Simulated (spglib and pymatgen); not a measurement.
```yaml
crystal:
  lattice:
    - [3.21884, -7.56939, 0.00000]
    - [3.21884, 7.56939, 0.00000]
    - [-2.89540, 0.00000, 5.14046]
  atoms:
    - { symbol: Ca, position: [0.17760, 0.83460, 0.24940] }
    - { symbol: Ca, position: [0.83460, 0.17760, 0.74940] }
    - { symbol: H, position: [0.67340, 0.53980, 0.85360] }
    - { symbol: H, position: [0.53980, 0.67340, 0.35360] }
    - { symbol: H, position: [0.76000, 0.78560, 0.00310] }
    - { symbol: H, position: [0.78560, 0.76000, 0.50310] }
    - { symbol: H, position: [0.26340, 0.24700, 0.61180] }
    - { symbol: H, position: [0.24700, 0.26340, 0.11180] }
    - { symbol: H, position: [0.96210, 0.61710, 0.63470] }
    - { symbol: H, position: [0.61710, 0.96210, 0.13470] }
    - { symbol: H, position: [0.33570, 0.16150, 0.78720] }
    - { symbol: H, position: [0.16150, 0.33570, 0.28720] }
    - { symbol: P, position: [0.66380, 0.30880, 0.23400] }
    - { symbol: P, position: [0.30880, 0.66380, 0.73400] }
    - { symbol: O, position: [0.40170, 0.18970, 0.09820] }
    - { symbol: O, position: [0.18970, 0.40170, 0.59820] }
    - { symbol: O, position: [0.63480, 0.13860, 0.34740] }
    - { symbol: O, position: [0.13860, 0.63480, 0.84740] }
    - { symbol: O, position: [0.17570, 0.32310, 0.12160] }
    - { symbol: O, position: [0.32310, 0.17570, 0.62160] }
    - { symbol: O, position: [0.71810, 0.82230, 0.48830] }
    - { symbol: O, position: [0.82230, 0.71810, 0.98830] }
    - { symbol: O, position: [0.80060, 0.36380, 0.06650] }
    - { symbol: O, position: [0.36380, 0.80060, 0.56650] }
    - { symbol: O, position: [0.84680, 0.58340, 0.47700] }
    - { symbol: O, position: [0.58340, 0.84680, 0.97700] }
```

Problem. Convert this structure to an XYZ file.

Solution. 
```xyz
26
Lattice="3.2188 -7.5694 0.0000 3.2188 7.5694 0.0000 -2.8954 0.0000 5.1405" Properties=species:S:1:pos:R:3 pbc="T T T"
Ca     2.5360     4.9731     1.2820
Ca     1.0883    -4.9731     3.8523
H      1.4336    -1.0113     4.3879
H      2.8813     1.0113     1.8177
H      4.9661     0.1938     0.0159
H      3.5184    -0.1938     2.5862
H     -0.1285    -0.1241     3.1449
H      1.3192     0.1241     0.5747
H      3.2455    -2.6114     3.2626
H      4.6932     2.6114     0.6924
H     -0.6789    -1.3186     4.0466
H      0.7688     1.3186     1.4763
P      2.4531    -2.6871     1.2029
P      1.0054     2.6871     3.7731
O      1.6193    -1.6047     0.5048
O      0.1716     1.6047     3.0750
O      1.4836    -3.7559     1.7858
O      0.0359     3.7559     4.3560
O      1.2535     1.1157     0.6251
O     -0.1942    -1.1157     3.1953
O      3.5445     0.7887     2.5101
O      2.0968    -0.7887     5.0803
O      3.5555    -3.3063     0.3418
O      2.1078     3.3063     2.9121
O      3.2225    -1.9938     2.4520
O      1.7748     1.9938     5.0222
```

Structure: Materials Project mp-24389, relaxed with DFT. By spglib and pymatgen, symprec 0.01 Å.
